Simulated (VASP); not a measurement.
# A VASP study of MnS (Alabandite) (PBEsol + D3(BJ) + U): structure first, properties next, part 9 of 12

What structure does MnS (Alabandite) take at this level, and what are its properties? The start is a cell from a database of measured crystal structures.

VASP 6.6.1, plane waves and PAW; the level of theory is named at each step.

Still holding for the runs below: The magnetic order is the lowest of the few collinear ones that converged above; longer or canted patterns were not tried. With U or an open f shell each start may have settled in an orbital state of its own, so the order itself isn't shown. The cell is doubled for it, so bands and modes from the zone boundary of the chemical cell fold onto Γ and the labels are those of the larger cell.

So far. Step 10 (Density of states (PBEsol + D3(BJ) + U)): The gap on this mesh is 1.69 eV. In the top eV of the valence band the largest shares in the PAW spheres are Mn d 36 % and S p 34 %; in the lowest eV of the conduction band, Mn d 63 %. The rest lies in smaller channels or between the spheres. Step 11 (Core-level energies (PBEsol + D3(BJ) + U)): Atoms of one element give levels within 0.1 eV of each other.

## Step 12: Volume scan with PBEsol + D3(BJ) + U

Level of this step: PBEsol with D3(BJ), DFT+U (Mn d 3 eV), spin-polarised from an antiferromagnetic start; plane waves and PAW (Mn_pv, S) (VASP).

An equation of state needs energies on both sides of the minimum, all on one mesh and cutoff.

File INCAR:

```
SYSTEM = MnS
PREC = Accurate
ENCUT = 400
EDIFF = 1E-06
NELM = 100
ISMEAR = 0
SIGMA = 0.05
LREAL = .FALSE.
ALGO = Normal
GGA = PS
IVDW = 12
NBANDS = 27
ISPIN = 2
MAGMOM = 4.38 -4.38 0 0
LDAU = .TRUE.
LDAUTYPE = 2
LDAUL = 2 -1
LDAUU = 3 0
LDAUJ = 0 0
LDAUPRINT = 1
LASPH = .TRUE.
LMAXMIX = 4
LORBIT = 11
LWAVE = .FALSE.
LCHARG = .FALSE.
KPAR = 4
ISIF = 2
```

File POSCAR:

```
MnS
1.0
    0.0000000000      2.4942966460      2.4942966460
    2.4942966460      0.0000000000      2.4942966460
    4.9585931423      4.9585931423      0.0300001495
Mn S
2 2
Direct
    0.0000000000      0.0000000000      0.0000000000
    0.0000000000      0.0000000000      0.5000000000
    0.5000000000      0.5000000000      0.2500000000
    0.5000000000      0.5000000000      0.7500000000
```

File KPOINTS:

```
Automatic mesh
0
Gamma
9 9 9
0 0 0
```

Potentials, in the order of the species: Mn_pv and S (PBE family, release 64).

On the command line:

```sh
$ mpirun -np 4 vasp_std
```

Output:

```text
[... set-up lines as in an earlier step ...]
 entering main loop
       N       E                     dE             d eps       ncg     rms          rms(c)
DAV:   1     0.346685726877E+03    0.34669E+03   -0.18440E+04  9996   0.131E+03
DAV:   2    -0.223184916633E+01   -0.34892E+03   -0.33741E+03  9268   0.393E+02
DAV:   3    -0.273867425559E+02   -0.25155E+02   -0.24705E+02 10828   0.110E+02
DAV:   4    -0.280420191366E+02   -0.65528E+00   -0.65321E+00 10637   0.177E+01
DAV:   5    -0.280535609564E+02   -0.11542E-01   -0.11539E-01 10854   0.264E+00    0.185E+01
DAV:   6    -0.272211087501E+02    0.83245E+00   -0.18082E+01 10268   0.444E+01    0.174E+01
DAV:   7    -0.277849203960E+02   -0.56381E+00   -0.24444E+00  9575   0.140E+01    0.103E+01
DAV:   8    -0.278154608207E+02   -0.30540E-01   -0.30491E-01 10758   0.531E+00    0.505E+00
DAV:   9    -0.278086488665E+02    0.68120E-02   -0.32838E-02  9912   0.168E+00    0.547E-01
DAV:  10    -0.278133025956E+02   -0.46537E-02   -0.86017E-03 11325   0.123E+00    0.256E-01
DAV:  11    -0.278135948283E+02   -0.29223E-03   -0.15167E-03 11189   0.269E-01    0.160E-01
DAV:  12    -0.278136191410E+02   -0.24313E-04   -0.31841E-04 10300   0.911E-02    0.785E-02
DAV:  13    -0.278136289061E+02   -0.97652E-05   -0.30021E-05 11249   0.365E-02    0.375E-02
DAV:  14    -0.278136296097E+02   -0.70355E-06   -0.78732E-06 10279   0.181E-02
   1 F= -.28933580E+02 E0= -.28933580E+02  d E =-.131664E-17  mag=     0.0000
```

Wall time 52 s (4 MPI ranks of Intel Xeon Platinum 8259CL at 2.50GHz (Skylake/Cascade Lake), shared host); peak memory 1.1 GiB.

Parts of OUTCAR (step 12):

```text
   ENCUT  =  400.0 eV  29.40 Ry    5.42 a.u.   5.75  5.75 11.44*2*pi/ulx,y,z

   NELECT =      38.0000    total number of electrons

atom =   1  type =  1  l = 2

 onsite density matrix

spin component  1

  0.9194 -0.0002 -0.0024 -0.0002 -0.0000
 -0.0002  0.9194 -0.0012  0.0002  0.0021
 -0.0024 -0.0012  0.9440 -0.0012 -0.0000
 -0.0002  0.0002 -0.0012  0.9194 -0.0021
 -0.0000  0.0021 -0.0000 -0.0021  0.9440

spin component  2

  0.0271 -0.0002  0.0018 -0.0002 -0.0000
 -0.0002  0.0271  0.0009  0.0002 -0.0016
  0.0018  0.0009  0.1363  0.0009  0.0000
 -0.0002  0.0002  0.0009  0.0271  0.0016
 -0.0000 -0.0016  0.0000  0.0016  0.1363

 occupancies and eigenvectors

  o =  0.0269  v =  0.0000  0.0000  0.0000  0.0000  0.0000 -0.8163 -0.4081  0.0201 -0.4082  0.0000      0.0000  0.0000  0.0000  0.0000  0.0000  0.0000  0.0000  0.0000  0.0000  0.0000
  o =  0.0269  v =  0.0000  0.0000  0.0000  0.0000  0.0000  0.0000  0.7070 -0.0000 -0.7069  0.0201      0.0000  0.0000  0.0000  0.0000  0.0000  0.0000  0.0000  0.0000  0.0000  0.0000
  o =  0.0274  v =  0.0000  0.0000  0.0000  0.0000  0.0000 -0.5774  0.5774 -0.0000  0.5774  0.0000      0.0000  0.0000  0.0000  0.0000  0.0000  0.0000  0.0000  0.0000  0.0000  0.0000
  o =  0.1363  v =  0.0000  0.0000  0.0000  0.0000  0.0000  0.0000 -0.0142  0.0000  0.0142  0.9998      0.0000  0.0000  0.0000  0.0000  0.0000  0.0000  0.0000  0.0000  0.0000  0.0000
  o =  0.1363  v =  0.0000  0.0000  0.0000  0.0000  0.0000  0.0164  0.0082  0.9998  0.0082 -0.0000      0.0000  0.0000  0.0000  0.0000  0.0000  0.0000  0.0000  0.0000  0.0000  0.0000
  o =  0.9188  v =  0.8109  0.4055  0.1168  0.4055 -0.0000  0.0000  0.0000  0.0000  0.0000  0.0000      0.0000  0.0000  0.0000  0.0000  0.0000  0.0000  0.0000  0.0000  0.0000  0.0000
  o =  0.9188  v =  0.0000 -0.7023  0.0000  0.7023  0.1168  0.0000  0.0000  0.0000  0.0000  0.0000      0.0000  0.0000  0.0000  0.0000  0.0000  0.0000  0.0000  0.0000  0.0000  0.0000
  o =  0.9198  v =  0.5774 -0.5774 -0.0000 -0.5774 -0.0000  0.0000  0.0000  0.0000  0.0000  0.0000      0.0000  0.0000  0.0000  0.0000  0.0000  0.0000  0.0000  0.0000  0.0000  0.0000
  o =  0.9443  v = -0.0000  0.0826  0.0000 -0.0826  0.9932  0.0000  0.0000  0.0000  0.0000  0.0000      0.0000  0.0000  0.0000  0.0000  0.0000  0.0000  0.0000  0.0000  0.0000  0.0000
  o =  0.9443  v = -0.0954 -0.0477  0.9932 -0.0477 -0.0000  0.0000  0.0000  0.0000  0.0000  0.0000      0.0000  0.0000  0.0000  0.0000  0.0000  0.0000  0.0000  0.0000  0.0000  0.0000

atom =   2  type =  1  l = 2

 onsite density matrix

spin component  1

spin component  2

  0.9194 -0.0002 -0.0024 -0.0002  0.0000
 -0.0002  0.9194 -0.0012  0.0002  0.0021
 -0.0024 -0.0012  0.9440 -0.0012 -0.0000
 -0.0002  0.0002 -0.0012  0.9194 -0.0021
  0.0000  0.0021 -0.0000 -0.0021  0.9440

 occupancies and eigenvectors

  o =  0.0269  v = -0.8163 -0.4081  0.0201 -0.4082  0.0000  0.0000  0.0000  0.0000  0.0000  0.0000      0.0000  0.0000  0.0000  0.0000  0.0000  0.0000  0.0000  0.0000  0.0000  0.0000
  o =  0.0269  v =  0.0001  0.7070 -0.0000 -0.7069  0.0201  0.0000  0.0000  0.0000  0.0000  0.0000      0.0000  0.0000  0.0000  0.0000  0.0000  0.0000  0.0000  0.0000  0.0000  0.0000
  o =  0.0274  v =  0.5774 -0.5774  0.0000 -0.5774 -0.0000  0.0000  0.0000  0.0000  0.0000  0.0000      0.0000  0.0000  0.0000  0.0000  0.0000  0.0000  0.0000  0.0000  0.0000  0.0000
  o =  0.1363  v =  0.0000  0.0142  0.0000 -0.0142 -0.9998  0.0000  0.0000  0.0000  0.0000  0.0000      0.0000  0.0000  0.0000  0.0000  0.0000  0.0000  0.0000  0.0000  0.0000  0.0000
  o =  0.1363  v = -0.0164 -0.0082 -0.9998 -0.0082 -0.0000  0.0000  0.0000  0.0000  0.0000  0.0000      0.0000  0.0000  0.0000  0.0000  0.0000  0.0000  0.0000  0.0000  0.0000  0.0000
  o =  0.9188  v =  0.0000  0.0000  0.0000  0.0000  0.0000  0.8109  0.4055  0.1168  0.4054 -0.0000      0.0000  0.0000  0.0000  0.0000  0.0000  0.0000  0.0000  0.0000  0.0000  0.0000
  o =  0.9188  v =  0.0000  0.0000  0.0000  0.0000  0.0000 -0.0000  0.7023 -0.0000 -0.7023 -0.1168      0.0000  0.0000  0.0000  0.0000  0.0000  0.0000  0.0000  0.0000  0.0000  0.0000
  o =  0.9198  v =  0.0000  0.0000  0.0000  0.0000  0.0000  0.5774 -0.5774 -0.0000 -0.5774 -0.0000      0.0000  0.0000  0.0000  0.0000  0.0000  0.0000  0.0000  0.0000  0.0000  0.0000
  o =  0.9443  v =  0.0000  0.0000  0.0000  0.0000  0.0000  0.0000 -0.0826 -0.0000  0.0826 -0.9932      0.0000  0.0000  0.0000  0.0000  0.0000  0.0000  0.0000  0.0000  0.0000  0.0000
  o =  0.9443  v =  0.0000  0.0000  0.0000  0.0000  0.0000 -0.0954 -0.0477  0.9932 -0.0477 -0.0000      0.0000  0.0000  0.0000  0.0000  0.0000  0.0000  0.0000  0.0000  0.0000  0.0000

 E-fermi :   7.9309

 spin component 1
 k-point     1 :       0.0000    0.0000    0.0000
  band No.  band energies     occupation
    ...
     15       6.3090      1.00000
     16       6.3090      1.00000
     17       6.4445      1.00000
     18       6.4445      1.00000
     19       6.5375      1.00000
     20       9.9829      0.00000
     21       9.9829      0.00000
     22      10.1232      0.00000
     23      11.1905      0.00000
     24      11.4809      0.00000
    ...

 k-point     2 :       0.1111    0.0000    0.0000
  band No.  band energies     occupation
    ...
     15       5.4346      1.00000
     16       5.7697      1.00000
     17       5.7727      1.00000
     18       6.9234      1.00000
     19       7.0342      1.00000
     20       9.8417      0.00000
     21      10.1549      0.00000
     22      10.1689      0.00000
     23      10.9697      0.00000
     24      11.0552      0.00000
    ...

 Edisp (eV)   -1.11995

  Total       3.37987     3.37987     3.37987    -0.01176     0.01176     0.01176
  in kB      88.03214    88.03214    88.03214    -0.30626     0.30626     0.30626
  external pressure =       88.03 kB  Pullay stress =        0.00 kB

 POSITION                                       TOTAL-FORCE (eV/Angst)
 -----------------------------------------------------------------------------------
      0.00000      0.00000      0.00000        -0.000000     -0.000000     -0.000000
      2.47930      2.47930      0.01500        -0.000000      0.000000     -0.000000
      2.48680      2.48680      2.50180         0.000000      0.000000      0.000000
      4.96609      4.96609      2.51680        -0.000000     -0.000000      0.000000
 -----------------------------------------------------------------------------------
    total drift:                                0.000000      0.000000     -0.000000

  FREE ENERGIE OF THE ION-ELECTRON SYSTEM (eV)
  ---------------------------------------------------
  free  energy   TOTEN  =       -28.9335799280 eV

  energy  without entropy=      -28.9335799280  energy(sigma->0) =      -28.93357993

 magnetization (x)
# of ion       s       p       d       tot
------------------------------------------
    1        0.017   0.020   4.283   4.320
    2       -0.017  -0.020  -4.283  -4.320
    3        0.000   0.000   0.000   0.000
    4        0.000   0.000   0.000   0.000
--------------------------------------------------
tot          0.000   0.000   0.000   0.000

[... 3 parts as in an earlier step ...]

[... 13 further parts left out ...]
```

The scan keeps the cell's shape and the fractional positions fixed.

Numbers from this step:

* SCF cycles: 14
* free energy (TOTEN): -28.93 eV
* Fermi energy: 7.931 eV
* pressure: 8.803 GPa
* gap on the k-mesh: 1.482 eV
* least direct gap on the k-mesh: 2.050 eV

Spin moment in the PAW sphere by atom:

```tsv
atom	spin moment in the PAW sphere (μB)
Mn1	4.32
Mn2	-4.32
S3	0.00
S4	0.00
```

The pressure here is 8.80 GPa.

## Step 13: Volume scan with PBEsol + D3(BJ) + U (run 2)

INCAR is that of step 12.

File POSCAR:

```
MnS
1.0
    0.0000000000      2.5118626941      2.5118626941
    2.5118626941      0.0000000000      2.5118626941
    4.9935139629      4.9935139629      0.0302114251
Mn S
2 2
Direct
    0.0000000000      0.0000000000      0.0000000000
    0.0000000000      0.0000000000      0.5000000000
    0.5000000000      0.5000000000      0.2500000000
    0.5000000000      0.5000000000      0.7500000000
```

KPOINTS is that of step 12.

On the command line:

```sh
$ mpirun -np 4 vasp_std
```

Output:

```text
[... set-up lines as in an earlier step ...]
 entering main loop
       N       E                     dE             d eps       ncg     rms          rms(c)
DAV:   1     0.346854459310E+03    0.34685E+03   -0.18387E+04  9996   0.130E+03
DAV:   2    -0.237759735730E+01   -0.34923E+03   -0.33767E+03  9266   0.392E+02
DAV:   3    -0.274399970751E+02   -0.25062E+02   -0.24654E+02 10686   0.110E+02
DAV:   4    -0.280971584630E+02   -0.65716E+00   -0.65519E+00 10761   0.178E+01
DAV:   5    -0.281087239341E+02   -0.11565E-01   -0.11562E-01 10895   0.265E+00    0.179E+01
DAV:   6    -0.272901325743E+02    0.81859E+00   -0.18028E+01 10256   0.441E+01    0.170E+01
DAV:   7    -0.278718674451E+02   -0.58173E+00   -0.24290E+00  9504   0.137E+01    0.100E+01
DAV:   8    -0.278962568855E+02   -0.24389E-01   -0.29822E-01 10697   0.520E+00    0.501E+00
DAV:   9    -0.278911999830E+02    0.50569E-02   -0.33736E-02  9909   0.167E+00    0.534E-01
DAV:  10    -0.278959974404E+02   -0.47975E-02   -0.83239E-03 11272   0.123E+00    0.259E-01
DAV:  11    -0.278963000169E+02   -0.30258E-03   -0.15559E-03 11220   0.266E-01    0.160E-01
DAV:  12    -0.278963423192E+02   -0.42302E-04   -0.28969E-04 10487   0.898E-02    0.746E-02
DAV:  13    -0.278963510601E+02   -0.87409E-05   -0.25631E-05 11155   0.341E-02    0.339E-02
DAV:  14    -0.278963529945E+02   -0.19344E-05   -0.65864E-06 10226   0.162E-02    0.129E-02
DAV:  15    -0.278963520293E+02    0.96523E-06   -0.95665E-06 11199   0.166E-02
   1 F= -.29466615E+02 E0= -.29466615E+02  d E =-.347089E-19  mag=    -0.0000
```

The job ended after 58 s (4 MPI ranks; peak memory 1.1 GiB).

From OUTCAR (step 13):

```text
   ENCUT  =  400.0 eV  29.40 Ry    5.42 a.u.   5.79  5.79 11.52*2*pi/ulx,y,z

   NELECT =      38.0000    total number of electrons

atom =   1  type =  1  l = 2

 onsite density matrix

spin component  1

  0.9204 -0.0002 -0.0022 -0.0002 -0.0000
 -0.0002  0.9204 -0.0011  0.0002  0.0019
 -0.0022 -0.0011  0.9444 -0.0011  0.0000
 -0.0002  0.0002 -0.0011  0.9204 -0.0019
 -0.0000  0.0019  0.0000 -0.0019  0.9444

spin component  2

  0.0256 -0.0001  0.0017 -0.0001  0.0000
 -0.0001  0.0256  0.0009  0.0001 -0.0015
  0.0017  0.0009  0.1303  0.0009  0.0000
 -0.0001  0.0001  0.0009  0.0256  0.0015
  0.0000 -0.0015  0.0000  0.0015  0.1303

 occupancies and eigenvectors

  o =  0.0254  v =  0.0000  0.0000  0.0000  0.0000  0.0000 -0.8163 -0.4082  0.0199 -0.4081 -0.0000      0.0000  0.0000  0.0000  0.0000  0.0000  0.0000  0.0000  0.0000  0.0000  0.0000
  o =  0.0254  v =  0.0000  0.0000  0.0000  0.0000  0.0000 -0.0001  0.7069  0.0000 -0.7070  0.0199      0.0000  0.0000  0.0000  0.0000  0.0000  0.0000  0.0000  0.0000  0.0000  0.0000
  o =  0.0258  v =  0.0000  0.0000  0.0000  0.0000  0.0000 -0.5774  0.5774 -0.0000  0.5774 -0.0000      0.0000  0.0000  0.0000  0.0000  0.0000  0.0000  0.0000  0.0000  0.0000  0.0000
  o =  0.1304  v =  0.0000  0.0000  0.0000  0.0000  0.0000  0.0000 -0.0141  0.0000  0.0141  0.9998      0.0000  0.0000  0.0000  0.0000  0.0000  0.0000  0.0000  0.0000  0.0000  0.0000
  o =  0.1304  v =  0.0000  0.0000  0.0000  0.0000  0.0000  0.0162  0.0081  0.9998  0.0081 -0.0000      0.0000  0.0000  0.0000  0.0000  0.0000  0.0000  0.0000  0.0000  0.0000  0.0000
  o =  0.9199  v =  0.8118  0.4059  0.1072  0.4059 -0.0000  0.0000  0.0000  0.0000  0.0000  0.0000      0.0000  0.0000  0.0000  0.0000  0.0000  0.0000  0.0000  0.0000  0.0000  0.0000
  o =  0.9199  v = -0.0000  0.7030 -0.0000 -0.7030 -0.1072  0.0000  0.0000  0.0000  0.0000  0.0000      0.0000  0.0000  0.0000  0.0000  0.0000  0.0000  0.0000  0.0000  0.0000  0.0000
  o =  0.9208  v = -0.5774  0.5774  0.0000  0.5774  0.0000  0.0000  0.0000  0.0000  0.0000  0.0000      0.0000  0.0000  0.0000  0.0000  0.0000  0.0000  0.0000  0.0000  0.0000  0.0000
  o =  0.9447  v = -0.0000 -0.0758  0.0000  0.0758 -0.9942  0.0000  0.0000  0.0000  0.0000  0.0000      0.0000  0.0000  0.0000  0.0000  0.0000  0.0000  0.0000  0.0000  0.0000  0.0000
  o =  0.9447  v =  0.0875  0.0438 -0.9942  0.0438 -0.0000  0.0000  0.0000  0.0000  0.0000  0.0000      0.0000  0.0000  0.0000  0.0000  0.0000  0.0000  0.0000  0.0000  0.0000  0.0000

atom =   2  type =  1  l = 2

 onsite density matrix

spin component  1

spin component  2

 occupancies and eigenvectors

  o =  0.0254  v = -0.8163 -0.4085  0.0199 -0.4078 -0.0000  0.0000  0.0000  0.0000  0.0000  0.0000      0.0000  0.0000  0.0000  0.0000  0.0000  0.0000  0.0000  0.0000  0.0000  0.0000
  o =  0.0254  v = -0.0004  0.7068  0.0000 -0.7072  0.0199  0.0000  0.0000  0.0000  0.0000  0.0000      0.0000  0.0000  0.0000  0.0000  0.0000  0.0000  0.0000  0.0000  0.0000  0.0000
  o =  0.0258  v =  0.5774 -0.5774  0.0000 -0.5774  0.0000  0.0000  0.0000  0.0000  0.0000  0.0000      0.0000  0.0000  0.0000  0.0000  0.0000  0.0000  0.0000  0.0000  0.0000  0.0000
  o =  0.1304  v =  0.0000  0.0141  0.0000 -0.0141 -0.9998  0.0000  0.0000  0.0000  0.0000  0.0000      0.0000  0.0000  0.0000  0.0000  0.0000  0.0000  0.0000  0.0000  0.0000  0.0000
  o =  0.1304  v = -0.0162 -0.0081 -0.9998 -0.0081 -0.0000  0.0000  0.0000  0.0000  0.0000  0.0000      0.0000  0.0000  0.0000  0.0000  0.0000  0.0000  0.0000  0.0000  0.0000  0.0000
  o =  0.9199  v =  0.0000  0.0000  0.0000  0.0000  0.0000  0.8118  0.4059  0.1072  0.4059  0.0000      0.0000  0.0000  0.0000  0.0000  0.0000  0.0000  0.0000  0.0000  0.0000  0.0000
  o =  0.9199  v =  0.0000  0.0000  0.0000  0.0000  0.0000  0.0000  0.7030  0.0000 -0.7030 -0.1072      0.0000  0.0000  0.0000  0.0000  0.0000  0.0000  0.0000  0.0000  0.0000  0.0000
  o =  0.9208  v =  0.0000  0.0000  0.0000  0.0000  0.0000 -0.5774  0.5774  0.0000  0.5774 -0.0000      0.0000  0.0000  0.0000  0.0000  0.0000  0.0000  0.0000  0.0000  0.0000  0.0000
  o =  0.9447  v =  0.0000  0.0000  0.0000  0.0000  0.0000 -0.0000 -0.0758  0.0000  0.0758 -0.9942      0.0000  0.0000  0.0000  0.0000  0.0000  0.0000  0.0000  0.0000  0.0000  0.0000
  o =  0.9447  v =  0.0000  0.0000  0.0000  0.0000  0.0000  0.0875  0.0438 -0.9942  0.0438 -0.0000      0.0000  0.0000  0.0000  0.0000  0.0000  0.0000  0.0000  0.0000  0.0000  0.0000

 E-fermi :   7.6468

 spin component 1
 k-point     1 :       0.0000    0.0000    0.0000
  band No.  band energies     occupation
    ...
     15       6.0745      1.00000
     16       6.0745      1.00000
     17       6.2006      1.00000
     18       6.2006      1.00000
     19       6.2918      1.00000
     20       9.7594      0.00000
     21       9.7594      0.00000
     22       9.8892      0.00000
     23      10.9212      0.00000
     24      11.0339      0.00000
    ...

 k-point     2 :       0.1111    0.0000   -0.0000
  band No.  band energies     occupation
    ...
     15       5.2186      1.00000
     16       5.5244      1.00000
     17       5.5506      1.00000
     18       6.6586      1.00000
     19       6.7611      1.00000
     20       9.6192      0.00000
     21       9.9245      0.00000
     22       9.9311      0.00000
     23      10.6970      0.00000
     24      10.7827      0.00000
    ...

 Edisp (eV)   -1.57026

  Total      13.88464    13.88464    13.88464     0.01109    -0.01109    -0.01109
  in kB     354.10572   354.10572   354.10572     0.28290    -0.28290    -0.28290
  external pressure =      354.11 kB  Pullay stress =        0.00 kB

 POSITION                                       TOTAL-FORCE (eV/Angst)
 -----------------------------------------------------------------------------------
      0.00000      0.00000      0.00000        -0.000000     -0.000000      0.000000
      2.49676      2.49676      0.01511         0.000000      0.000000      0.000000
      2.50431      2.50431      2.51942         0.000000      0.000000     -0.000000
      5.00107      5.00107      2.53452        -0.000000     -0.000000     -0.000000
 -----------------------------------------------------------------------------------
    total drift:                                0.000000      0.000000     -0.000000

  FREE ENERGIE OF THE ION-ELECTRON SYSTEM (eV)
  ---------------------------------------------------
  free  energy   TOTEN  =       -29.4666150251 eV

  energy  without entropy=      -29.4666150251  energy(sigma->0) =      -29.46661503

 magnetization (x)
# of ion       s       p       d       tot
------------------------------------------
    1        0.018   0.020   4.304   4.342
    2       -0.018  -0.020  -4.304  -4.342
    3        0.000   0.000   0.000   0.000
    4        0.000   0.000   0.000   0.000
--------------------------------------------------
tot          0.000   0.000  -0.000  -0.000

[... 3 parts as in an earlier step ...]

[... 13 further parts left out ...]
```

Numbers from this step:

* SCF cycles: 15
* free energy (TOTEN): -29.47 eV
* Fermi energy: 7.647 eV
* pressure: 35.41 GPa
* gap on the k-mesh: 1.564 eV
* least direct gap on the k-mesh: 2.123 eV

The pressure rises from 8.80 to 35.41 GPa as the cell grows, which a smooth energy curve would not do: the dispersion term may jump, or the state change, between these volumes.

(Continued in part 10 of 12.)

[Lines on the potential files, build, host, timing and source positions are cut from VASP's logs without a mark.]

[Logs are printed without paths, hosts, clocks, repeated set-up lines and the standing remarks that a program may print on its own settings, such as how far it seeks lower states.]

[Hosts, paths, dates, database ids (printed as entryN), source tags and the programs' standing remarks are cut or masked in the printed files.]

[A measured line is paired with the nearest computed mode of its activity, which favours agreement.]

[In band tables of VASP the shares of atoms and orbitals are scaled to a sum of 1 inside the atoms' spheres.]
